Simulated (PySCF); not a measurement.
Gas-phase reaction: Ti(OH)4 + 3 HOCl → TiCl3OH + 2 H2O + 2 HO2

Energies from PySCF (xtb for GFN2), thermal terms from the rigid-rotor harmonic-oscillator model, ideal gas at 1 bar. † marks an energy on the PBE0/def2-TZVP geometry and frequencies; other levels use their own. MP2 freezes the core. 6-31G* has spherical d functions here. Open shells (unrestricted): HO2 (multiplicity 2); the rest are closed-shell singlets. GFN2 has no spin-polarisation term. Ti(OH)4, TiCl3OH: computed as isolated molecules; such fragments, hydroxides, amides, oligomers or adducts are transient or little studied in the gas. MP2 isn't extrapolated to the basis-set limit. Warning, point group unlike the PBE0 one: TiCl3OH (GFN2-xTB, HF/6-31G*).

```
level               ΔH°(298 K), kJ
------------------  --------------
GFN2-xTB                       320
HF/6-31G*                       25
MP2/def2-SVP†                  125
PBE0/def2-QZVP†                [?]
ωB97M-V/def2-TZVP†             [?]
```

**Question.** Fill in the missing entries.

**Answer.** 
- PBE0/def2-QZVP†, ΔH°(298 K), kJ: 107
- ωB97M-V/def2-TZVP†, ΔH°(298 K), kJ: 143
